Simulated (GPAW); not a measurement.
# Collinear magnetic orders of 1 ML Fe on Os(0001), fcc site, 3 substrate layers with GPAW

Aim: find out whether 1 ML Fe on Os(0001), fcc site, 3 substrate layers carries moments, and which collinear order costs least.

Program: GPAW 26.7.0. Level of theory: PBE; plane waves with GPAW's PAW setups, scalar-relativistic. Results are calculated unless marked as measured.

## (1) The starting structure

The cell holds 4 atoms: 3 Os and 1 Fe. Its edges and angles: a = 2.734 Å, b = 2.734 Å, c = 20.420 Å, α = 90.0°, β = 90.0°, γ = 120.0°. pseudomorphic film on the substrate's lattice, hard-sphere layer spacings, unrelaxed, 14 A of vacuum. Vacuum lies along c.

## (2) Start 1: ferro +

Parallel moments need no larger cell; this start tests for a ferromagnetic state only.

Input file order1.py:

```python
import json
import numpy as np
from ase import Atoms
from ase.parallel import paropen, parprint
from gpaw import GPAW

atoms = Atoms(['Os', 'Os', 'Os', 'Fe'],
    cell=[[2.7341, 0.0, 0.0],
         [-1.36705, 2.3678, 0.0],
         [0.0, 0.0, 20.41961]],
    scaled_positions=[[0.0, 0.0, 0.342808],
         [0.666667, 0.333333, 0.448581],
         [0.0, 0.0, 0.554354],
         [0.333333, 0.666667, 0.657192]],
    pbc=True,
    magmoms=[0.0, 0.0, 0.0, 2.8])
atoms.calc = GPAW(mode={'name': 'pw', 'ecut': 500},
    xc='PBE',
    kpts={'size': (14, 14, 1), 'gamma': True},
    occupations={'name': 'fermi-dirac', 'width': 0.05},
    convergence={'density': 1e-05, 'energy': 1e-05},
    maxiter=250,
    symmetry={'tolerance': 1e-4},
    txt='order1.txt')
e = atoms.get_potential_energy(force_consistent=True)
res = {'free_energy': e, 'energy_sigma0': atoms.get_potential_energy(), 'fermi_energy': atoms.calc.get_fermi_level()}
res['moments'] = atoms.get_magnetic_moments().tolist()
res['total'] = atoms.get_magnetic_moment()
parprint('site moments (muB):', np.round(res['moments'], 3))
parprint(f"total moment: {res['total']:.3f} muB")
parprint(f'free energy: {e:.6f} eV')
atoms.calc.write('order1.gpw')
with paropen('results.json', 'w') as f:
    json.dump(res, f)
```

On the command line:

```
$ OMP_NUM_THREADS=1 mpirun -n 4 gpaw python order1.py > order1.log
```

Numbers of over 12 decimals in the logs are rounded to 6 here.

Log:

```text
site moments (muB): [ 0.095  0.012 -0.038  2.68 ]
total moment: 2.827 muB
free energy: -40.091378 eV

--- order1.txt ---
Input parameters:
  mode=PW(ecut=500),
  convergence={'density': 1e-05, 'energy': 1e-05},
  kpts=MonkhorstPack(size=(14, 14, 1), gamma=True),
  maxiter=250,
  occupations=Occupations(name='fermi-dirac', width=0.05),
  symmetry=Symmetry(tolerance=0.0001),
  xc=XC(name='PBE')

Diagonalizing LCAO Hamiltonian
Converting LCAO to pw mode

        Fe

       Os

           Os

       Os

Atoms  # Å, Bohr magnetons
|   | symbol |         x |        y |         z |    initial magnetic moments |
|---|--------|-----------|----------|-----------|-----------------------------|
| 0 |     Os |  0.000000 | 0.000000 |  7.000006 | ( 0.0000,  0.0000,  0.0000) |
| 1 |     Os |  1.367051 | 0.789266 |  9.159849 | ( 0.0000,  0.0000,  0.0000) |
| 2 |     Os |  0.000000 | 0.000000 | 11.319692 | ( 0.0000,  0.0000,  0.0000) |
| 3 |     Fe | -0.000001 | 1.578534 | 13.419604 | ( 0.0000,  0.0000,  2.8000) |

Unit cell  # Å
| periodic |         x |        y |         z |   lengths |     angles |
|----------|-----------|----------|-----------|-----------|------------|
|      yes |  2.734100 | 0.000000 |  0.000000 |  2.734100 |  90.000000 |
|      yes | -1.367050 | 2.367800 |  0.000000 |  2.734100 |  90.000000 |
|      yes |  0.000000 | 0.000000 | 20.419610 | 20.419610 | 120.000001 |

Number of symmetries: 6

BZ-sampling:
  Number of BZ points: 196
  Number of IBZ points: 24

  Monkhorst-Pack size: [14, 14, 1]
  Monkhorst-Pack shift: [0.035714, 0.035714, 0.0]

K-points  # in reciprocal-cell coordinates
|     |                                coordinates |     weight |
|-----|--------------------------------------------|------------|
|   0 | (  0.00000000,   0.00000000,   0.00000000) | 0.00510204 |
|   1 | (  0.07142857,   0.00000000,   0.00000000) | 0.03061224 |
|   2 | (  0.14285714,  -0.07142857,   0.00000000) | 0.03061224 |
|   3 | (  0.14285714,   0.00000000,   0.00000000) | 0.03061224 |
|   4 | (  0.21428571,  -0.07142857,   0.00000000) | 0.06122449 |
|   5 | (  0.21428571,   0.00000000,   0.00000000) | 0.03061224 |
|   6 | (  0.28571429,  -0.14285714,   0.00000000) | 0.03061224 |
|   7 | (  0.28571429,  -0.07142857,   0.00000000) | 0.06122449 |
|   8 | (  0.28571429,   0.00000000,   0.00000000) | 0.03061224 |
|   9 | (  0.35714286,  -0.14285714,   0.00000000) | 0.06122449 |
| ... |                                            |            |
|  23 | (  0.50000000,   0.50000000,   0.00000000) | 0.01530612 |

Plane wave coefficients: 3399
Cutoff: 500.0 eV

Spin-components: 2 (collinear spins)
Bands:           36
Projectors:      24
Spin-degeneracy: 1
Datatype:        complex128

Parallelization:
  kpt:    4
  domain: 1
  band:   1

Density:
  Valence electrons: 50.0
  Components: 2
  Grid points: [ 15  15 108]
  Charge: 0.0  # |e|

Potential:
  Grid points: [ 15  15 108]

species:
  Os:
    name:    Osmium
    Z:       76.0
    valence: 14
    core:    62
    charge:  0.0  # [|e|]
    compensation charges:
      type: gauss
      rc: 0.39  # [Å]
      lmax: 2
    cutoffs:
      filter: 2.36  # [Å]
      core: 2.55  # [Å]
    projectors
    | kind |    occ | energy [eV] | rcut [Å] |
    |------|--------|-------------|----------|
    |   6s |  2.000 |      -6.125 |    1.349 |
    |   5p |  6.000 |     -50.878 |    1.397 |
    |   6p |  0.000 |      -1.276 |    1.397 |
    |   5d |  6.000 |      -6.274 |    1.244 |
    |    s |        |      21.086 |    1.349 |
    |    d |        |      20.938 |    1.244 |

    Using partial waves for Os as LCAO basis

  Fe:
    name:    Iron
    Z:       26.0
    valence: 8
    core:    18
    charge:  0.0  # [|e|]
    compensation charges:
      type: gauss
      rc: 0.33  # [Å]
      lmax: 2
    cutoffs:
      filter: 2.06  # [Å]
      core: 2.67  # [Å]
    projectors
    | kind |    occ | energy [eV] | rcut [Å] |
    |------|--------|-------------|----------|
    |   4s |  2.000 |      -5.291 |    1.164 |
    |   4p |  0.000 |      -1.326 |    1.058 |
    |   3d |  6.000 |      -7.505 |    1.058 |
    |    s |        |      21.920 |    1.164 |
    |    p |        |      25.885 |    1.058 |
    |    d |        |      19.706 |    1.058 |

    Using partial waves for Fe as LCAO basis

Reference energy: -1441391.325716  # eV

eigensolver:
  PPCG
  Converge bands: occupied
  niter=2

density mixing:
  MSR1-Mixer
  Pratt-step length: 0.05
  Maximum mixing coefficient: 0.75
  Old densities: 10
  SVD Regularization: 0.005
  Good broyden scale: 1.0
  Trust region scale: 1.0
  Backstep threshold: 4.0
  History deletion threshold: 6.0
  Fourier metric: weight=20.0, sigma=0.015

occupation numbers:
  Fermi-Dirac:
    width: 0.0500  # eV

poisson solver:
  ecut: 4000.0  # eV

xc functional:
  name: PBE with 2 nearest neighbor stencil

convergence criteria:
- Maximum integral of absolute [dens]ity change: 1e-05 electrons / valence electron
- Maximum [total energy] change in last 3 cyles: 1e-05 eV / valence electron
- Maximum integral of absolute [eigenst]ate change: 4e-08 eV^2 / valence electron
maximum number of iterations: 250

SCF iterations
|iter     |      energy | eigst |  dens |  magmom |
|---------|-------------|-------|-------|---------|
|iter:   1|       0s |  -42.378555 | +0.39 |       |  +2.8023|
|iter:   2|       2s |  -56.011485 | -0.58 | -0.89 |  +2.7465|
|iter:   3|       5s |  -40.813029 | -1.02 | -0.61 |  +2.7578|
|iter:   4|       7s |  -40.522881 | -2.17 | -1.17 |  +2.7388|
|iter:   5|      10s |  -40.306933 | -2.14 | -1.24 |  +2.7157|
|iter:   6|      12s |  -40.110129 | -2.09 | -1.30 |  +2.7013|
|iter:   7|      15s |  -40.060670 | -2.18 | -1.40 |  +2.6878|
|iter:   8|      17s |  -40.035658 | -2.09 | -1.51 |  +2.6756|
|iter:   9|      20s |  -40.011448 | -2.69 | -1.60 |  +2.6642|
|iter:  10|      22s |  -40.025519 | -3.09 | -1.75 |  +2.6528|
|iter:  11|      25s |  -40.037442 | -3.00 | -1.78 |  +2.6313|
|iter:  12|      27s |  -40.056706 | -2.94 | -1.96 |  +2.6275|
|iter:  13|      30s |  -40.065591 | -3.12 | -2.15 |  +2.6529|
|iter:  14|      32s |  -40.069435 | -3.31 | -2.12 |  +2.6989|
|iter:  15|      35s |  -40.070364 | -3.41 | -2.27 |  +2.7358|
|iter:  16|      37s |  -40.071318 | -3.65 | -2.46 |  +2.7980|
|iter:  17|      40s |  -40.071103 | -4.44 | -2.58 |  +2.8296|
|iter:  18|      42s |  -40.071161c| -5.11 | -3.14 |  +2.8295|
|iter:  19|      45s |  -40.071149c| -5.67 | -3.50 |  +2.8279|
|iter:  20|      47s |  -40.071150c| -5.92 | -3.74 |  +2.8272|
|iter:  21|      50s |  -40.071190c| -6.30 | -3.84 |  +2.8273|
|iter:  22|      52s |  -40.071171c| -7.13 | -3.89 |  +2.8271|
|iter:  23|      54s |  -40.071176c| -7.60c| -4.63 |  +2.8269|
|iter:  24|      55s |  -40.071176c| -7.70c| -4.79 |  +2.8267|
|iter:  25|      57s |  -40.071177c| -7.72c| -5.08c|  +2.8267|

Converged in 25 steps
Energy contributions relative to reference atoms: (reference = -1441391.325716)

Energy contributions:
  Kinetic:           4.560852
  Coulomb:          -7.622917
  Zero:             -0.511161
  External:          0.000000
  Xc:              -36.477750
  Entropy:          -0.040402
  Spinorbit:         0.000000
  ----------------------------
  Free energy:     -40.091378
  Extrapolated:    -40.071177

dipole moment: (-8.206811, -17.803531, 0.061974)  # |e|*Ang

Total magnetic moment: (0.000000, 0.000000, 2.826733)

Local magnetic moments
|        x |        y |         z |
|----------|----------|-----------|
| 0.000000 | 0.000000 |  0.095150 |  # Os   0
| 0.000000 | 0.000000 |  0.012109 |  # Os   1
| 0.000000 | 0.000000 | -0.037551 |  # Os   2
| 0.000000 | 0.000000 |  2.679622 |  # Fe   3

Fermi level: 3.065
Eigenvalues  # (at kpt = [0.000, 0.000, 0.000])
| band index |      eig [eV] | occ [0-1] |      eig [eV] | occ [0-1] |
|------------|---------------|-----------|---------------|-----------|
|          0 |       -43.507 |     1.000 |       -43.495 |     1.000 |
|        ... |               |           |               |           |
|         19 |         0.456 |     1.000 |         0.882 |     1.000 |
|         20 |         0.715 |     1.000 |         0.882 |     1.000 |
|         21 |         0.715 |     1.000 |         2.237 |     1.000 |
|         22 |         0.791 |     1.000 |         2.344 |     1.000 |
|         23 |         0.791 |     1.000 |         2.344 |     1.000 |
|         24 |         1.627 |     1.000 |         2.998 |     0.793 |
|         25 |         1.627 |     1.000 |         3.147 |     0.161 |
|         26 |         2.399 |     1.000 |         3.148 |     0.161 |
|         27 |         2.521 |     1.000 |         3.501 |     0.000 |
|         28 |         2.521 |     1.000 |         3.953 |     0.000 |
|         29 |         3.364 |     0.003 |         3.953 |     0.000 |
|         30 |         4.034 |     0.000 |         4.352 |     0.000 |
|         31 |         4.034 |     0.000 |         4.352 |     0.000 |
|         32 |         4.702 |     0.000 |         4.952 |     0.000 |
|         33 |         4.702 |     0.000 |         4.952 |     0.000 |
|         34 |         7.529 |     0.000 |         7.629 |     0.000 |
|         35 |         8.030 |     0.000 |         8.079 |     0.000 |

No gap
No difference between direct/indirect transitions
```

Wall time 64 s (4 MPI ranks of Arm Neoverse V1, shared host); peak memory 0.96 GiB.

Spin moment in the augmentation sphere by atom:

```tsv
atom	spin moment in the augmentation sphere (μB)
Os1	0.10
Os2	0.01
Os3	-0.04
Fe4	2.68
```

Read from the output:

| Quantity | Value |
| --- | --- |
| magnetization | 2.827 μB |
| final state | ferromagnetic |

After 25 cycles the largest moment stands at 2.68 μB.

(Part 1 of 2 ends here.)

[Logs and program files are shortened in this print: banners, set-up blocks, solver, clock and traceback lines can be left out without a mark of their own.]

[Logs are printed without paths, hosts, clocks, repeated set-up lines and the standing remarks that a program may print on its own settings, such as how far it seeks lower states.]

[Hosts, paths, dates, database ids (printed as entryN), source tags and the programs' standing remarks are cut or masked in the printed files.]

[Where a cell is said to come from a database of computed structures, the database is the Materials Project.]
